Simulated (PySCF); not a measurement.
Gas-phase reaction: SnCl₄ + 2 H₂ ⇌ SnH₄ + 2 Cl₂

Energies from PySCF, thermal terms from the rigid-rotor harmonic-oscillator model, ideal gas at 1 bar. † marks an energy on the PBE0/def2-TZVP geometry and frequencies; other levels use their own. CCSD(T) freezes the core. All species are closed-shell singlets. B3LYP is the form with VWN-RPA correlation. Sn: scalar-relativistic def2 core potential, no spin-orbit coupling. CCSD(T) isn't extrapolated to the basis-set limit.

B3LYP/def2-TZVP† gives ΔH°(298 K) = 613 kJ.

Task: What do CCSD(T)/def2-SVP†, PBE/def2-SVP, BLYP/def2-TZVP† give?

Result: CCSD(T)/def2-SVP†: 655 kJ; PBE/def2-SVP: 622 kJ; BLYP/def2-TZVP†: 597 kJ. For scale, ΔH°(298 K) is 613 kJ at this level, 635 kJ at ωB97M-V/def2-TZVP†, and runs from 433 to 703 kJ over the 18 levels computed.
